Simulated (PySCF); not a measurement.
Au(CNMe) (C2H3AuN), SMILES [C-](#[N+]C)->[Au+], charge +1, multiplicity 1.

Geometry optimised at r2SCAN-D4/def2-SVP. The multiplicity is an assumed one; other spin states were not compared. The isomer is the one that the SMILES or the coordinates give; other isomers of the formula were not compared. The def2 effective core potentials stand for the cores of Au; spin–orbit coupling is left out.

Two levels are set side by side: TDDFT-PBE/def2-SVPD (PySCF) and TDDFT-PBE0/def2-SVPD (PySCF). Vertical, same geometry. The lowest singlet is HOMO→LUMO 100 % with PBE and HOMO→LUMO 100 % with the other functional; states are paired by order. Differences are taken from unrounded values.

```tsv
quantity	TDDFT-PBE0
lowest singlet excitation (eV)	4.22
lowest triplet excitation (TDA) (eV)	3.37
```

Task: What does TDDFT-PBE give, and how far is it from TDDFT-PBE0? (An estimate is asked for; the answer gives what the named calculation found.)

Result: 
```json
[
 {"quantity": "lowest singlet excitation (eV)", "TDDFT-PBE": "4.03", "TDDFT-PBE minus TDDFT-PBE0": "-0.19"},
 {"quantity": "lowest triplet excitation (TDA) (eV)", "TDDFT-PBE": "3.24", "TDDFT-PBE minus TDDFT-PBE0": "-0.14"}
]
```

A lower first singlet is the usual sign of a functional without exact exchange. Differences between two approximate levels are no errors against the true value.

Rough cost on one machine, each run with all the roots and properties that it gave: TDDFT-PBE0 against TDDFT-PBE about 3 times.
